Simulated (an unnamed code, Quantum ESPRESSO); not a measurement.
An unnamed-code input for a self-consistent single point of Na3PS4 (P1, 8 atoms in the cell) (DFT, PBEsol, plane waves, PAW files made with PBE):

Input for the unnamed code:
```yaml
# Na3PS4
crystal:
  lattice:
    - [-3.473335, 3.473335, 3.473335]
    - [3.473335, -3.473335, 3.473335]
    - [3.473335, 3.473335, -3.473335]
  atoms:
    - { symbol: Na, position_ang: [3.508364, 0.020830, -0.117395] }
    - { symbol: Na, position_ang: [0.055747, 3.461755, -0.002709] }
    - { symbol: Na, position_ang: [0.020013, -0.053448, 3.530277] }
    - { symbol: P, position_ang: [0.030819, 0.072193, 0.002094] }
    - { symbol: S, position_ang: [-1.201381, 1.210058, 1.229008] }
    - { symbol: S, position_ang: [1.142950, 1.155370, -1.262113] }
    - { symbol: S, position_ang: [1.109088, -1.215921, 1.293251] }
    - { symbol: S, position_ang: [2.281078, 2.295826, 2.274256] }
kpoints:
  mp_grid: { grid: [3, 3, 3] }
hamiltonian:
  xc: pbesol
  pseudopotentials: { paw: { folder: ./paw }, kind: paw }
scf:
  occupations: { method: fixed }
output:
  forces: true
  eigenvalues: true
  stress: true
```

Task: Write the same calculation as an input for Quantum ESPRESSO.

Result: One input that does it (others would too):

```fortran
&control
 calculation = 'scf'
 outdir = './tmp/'
 pseudo_dir = './'
 tprnfor = .true.
 tstress = .true.
/
&system
 ibrav = 0
 celldm(1) = 11.368578555
 nat = 8
 ntyp = 3
 ecutwfc = 40
 ecutrho = 200
 occupations = 'fixed'
 nbnd = 34
/
&electrons
 conv_thr = 1e-10
 mixing_beta = 0.4
/
ATOMIC_SPECIES
Na    22.9898  na_pbesol_v1.5.uspp.F.UPF
P     30.9738  p_pbesol_v1.5.uspp.F.UPF
S     32.0600  s_pbesol_v1.4.uspp.F.UPF
ATOMIC_POSITIONS crystal
Na   -0.013901000    0.488143000    0.508041000
Na    0.497943000    0.007635000    0.506358000
Na    0.500503000    0.511078000   -0.004813000
P     0.010694000    0.004738000    0.014829000
S     0.351113000    0.003977000    0.001249000
S    -0.015366000   -0.017154000    0.330852000
S     0.011132000    0.345826000   -0.015379000
S     0.657881000    0.655758000    0.658863000
K_POINTS automatic
3 3 3  0 0 0
CELL_PARAMETERS alat
  -0.577350269     0.577350269     0.577350269
   0.577350269    -0.577350269     0.577350269
   0.577350269     0.577350269    -0.577350269
```

Basis, cutoffs, solver keys and any potentials are the target program's own. This input uses DFT, PBEsol, plane waves, GBRV 1.5 ultrasoft (PBESOL) pseudopotentials.

The starting cell comes from a database of computed structures (which also holds hypothetical and non-ambient phases and stackings), without a prior relaxation at this level. Its atoms were displaced at random from the sites of space group no. 217.
